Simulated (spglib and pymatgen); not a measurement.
# PmNi3: a form to analyse

The cell below is in an arbitrary setting: basis, origin, orientation and order of atoms are not standard.

```xyz
8
Lattice="-1.5844 -3.6661 4.1966 -2.1727 3.2194 -6.0052 -1.2085 -2.4615 -6.6052" Properties=species:S:1:pos:R:3 pbc="T T T"
Ni    -4.3350    -1.6643    -7.6544
Ni    -1.4198    -1.5687     0.8514
Ni    -0.7615    -0.0453    -0.8924
Ni    -2.7259    -1.5633    -1.2985
Ni    -3.4089     0.4785   -10.1073
Ni    -3.0289    -1.6696    -5.5045
Pm    -1.8348     0.0530    -3.5488
Pm    -2.3356     0.3801    -7.4509
```

Question: Reduce this cell to its standard setting and name the space group.

Answer: Hexagonal, point group 6/mmm, Pearson symbol hP8; the primitive cell holds 8 atoms. Sites, in one of the equivalent choices of origin:

Space group P6₃/mmc (No. 194); a = b = 5.793 Å, c = 4.194 Å, α = β = 90.00°, γ = 120.00°

| atom | site | symmetry | x | y | z |
|---|---|---|---|---|---|
| Pm | 2d | -6m2 | 0.6667 | 0.3333 | 0.2500 |
| Ni | 6h | mm2 | 0.1385 | 0.2770 | 0.2500 |

Structure: Materials Project mp-863718, relaxed with DFT. By spglib and pymatgen, symprec 0.01 Å.
